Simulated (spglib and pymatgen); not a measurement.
B structure problem

Space group Pnnm (No. 58); a = 5.0316 Å, b = 5.5996 Å, c = 6.9389 Å, α = 90.00°, β = 90.00°, γ = 90.00°

```json
[
 {"atom": "B", "site": "8h", "symmetry": "1", "x": "0.3469", "y": "0.0929", "z": "0.2919"},
 {"atom": "B", "site": "4g", "symmetry": "..m", "x": "0.1480", "y": "0.7710", "z": "0.0000"},
 {"atom": "B", "site": "4g", "symmetry": "..m", "x": "0.1642", "y": "0.0077", "z": "0.5000"},
 {"atom": "B", "site": "8h", "symmetry": "1", "x": "0.1607", "y": "0.2808", "z": "0.1253"},
 {"atom": "B", "site": "4g", "symmetry": "..m", "x": "0.3301", "y": "0.0195", "z": "0.0000"}
]
```

Primitive lattice vectors (Å):
```
5.0316  0.0000  0.0000
0.0000  5.5996  0.0000
0.0000  0.0000  6.9389
```

Task: Compute the reciprocal basis b1, b2, b3 (a_i·b_j = 2π δ_ij).

Result: rows in 1/Å:
```
1.2487  0.0000  0.0000
0.0000  1.1221  0.0000
0.0000  0.0000  0.9055
```

Zone volume 1.269 Å⁻³.

Task: How many irreducible k-points remain of a Γ-centred 7×6×5 mesh, with time reversal?

Result: 48 of 210.

Coordinates from mp-1193675 of the Materials Project (computed, not measured). (spglib and pymatgen; tolerance 0.01 Å.)
